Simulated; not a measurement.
PBE against B3LYP (VWN5) for Hf(Cp)2(Me)2, multiplicity 1. Each level is taken at its own relaxed geometries (where no basis is named, def2-SVP with def2 ECPs; DFT functionals carry a dispersion term only where D3 is named).

The structure compared is the lowest at B3LYP (VWN5) among those that both levels reach and that pass the checks made (modes over 15 cm⁻¹, clear bonding, no singlet with degenerate open orbitals and, where defined, T1 under 0.022 for singlets or 0.03 for open shells and <S²> within 0.1 of the pure value). Its geometry at B3LYP (VWN5):

```xyz
29

Hf    -0.0366     0.1474    -0.0434
C      2.0087     0.4983     1.5042
C      1.6856    -0.8827     1.5487
C      0.4219    -1.0167     2.1923
C     -0.0301     0.2820     2.5420
C      0.9458     1.2165     2.1096
H      2.9107     0.9323     1.0751
H      2.3107    -1.6979     1.1858
H     -0.0918    -1.9528     2.4093
H     -0.9646     0.5214     3.0476
H      0.8837     2.2995     2.2132
C      0.3426    -2.0608    -1.2862
C      0.2281    -1.0815    -2.3066
C     -1.1023    -0.5893    -2.2939
C     -1.8170    -1.2714    -1.2759
C     -0.9251    -2.1784    -0.6471
H      1.2338    -2.6437    -1.0560
H      1.0226    -0.7588    -2.9780
H     -1.5030     0.1872    -2.9450
H     -2.8645    -1.1202    -1.0192
H     -1.1762    -2.8673     0.1587
C     -1.8938     1.4074     0.3100
H     -1.6359     2.3302     0.8606
H     -2.6886     0.9015     0.8892
H     -2.3443     1.7106    -0.6526
C      1.1220     1.7031    -1.2262
H      2.1237     1.3741    -1.5600
H      1.2712     2.6164    -0.6219
H      0.5627     1.9939    -2.1339
```
Charge 0, spin multiplicity 1.

```json
[
 {"quantity": "mean C–C bond (Å)", "PBE": "1.426", "B3LYP (VWN5)": "1.420", "PBE − B3LYP (VWN5)": "+0.006"},
 {"quantity": "mean C–H bond (Å)", "PBE": "1.103", "B3LYP (VWN5)": "1.095", "PBE − B3LYP (VWN5)": "+0.007"},
 {"quantity": "shortest C–Hf bond (Å)", "PBE": "2.268", "B3LYP (VWN5)": "2.272", "PBE − B3LYP (VWN5)": "-0.004"},
 {"quantity": "longest C–Hf bond (Å)", "PBE": "2.579", "B3LYP (VWN5)": "2.597", "PBE − B3LYP (VWN5)": "-0.017"},
 {"quantity": "highest mode (cm⁻¹)", "PBE": "3192", "B3LYP (VWN5)": "3252", "PBE − B3LYP (VWN5)": "-60"},
 {"quantity": "harmonic zero-point energy (kcal/mol)", "PBE": "145.12", "B3LYP (VWN5)": "148.65", "PBE − B3LYP (VWN5)": "-3.53"}
]
```

The ab initio and DFT runs are restricted. B3LYP (VWN5) started from a stationary point reached with GFN2-xTB; PBE started from a stationary point reached with GFN2-xTB. Only some starts were tried; other isomers or loose complexes may lie lower. Modes are matched by rank, not by symmetry. 

B3LYP (VWN5) is itself an approximate functional, so these are differences between two approximations. Differences are taken before rounding.
Like structures have the same bonds, angles within 12° and torsions within 30°; open shells and d-metal species must also agree within 0.045 Å and 12 % in the top mode, and such a diatomic may not be both longer by over 0.015 Å and stiffer by over 3 % at one level, to screen out the grossest mismatches of electronic state.
Spin–orbit coupling is left out, which matters for heavy atoms.
Bonds are judged by distance (1.2 times the sum of covalent radii, 1.32 for bridging hydrogen, 1.5 where pieces are held stiffly; atoms across a flat four-ring of two O, N, S or halogen bridges, and doubly bridged s-block atoms, are not joined).
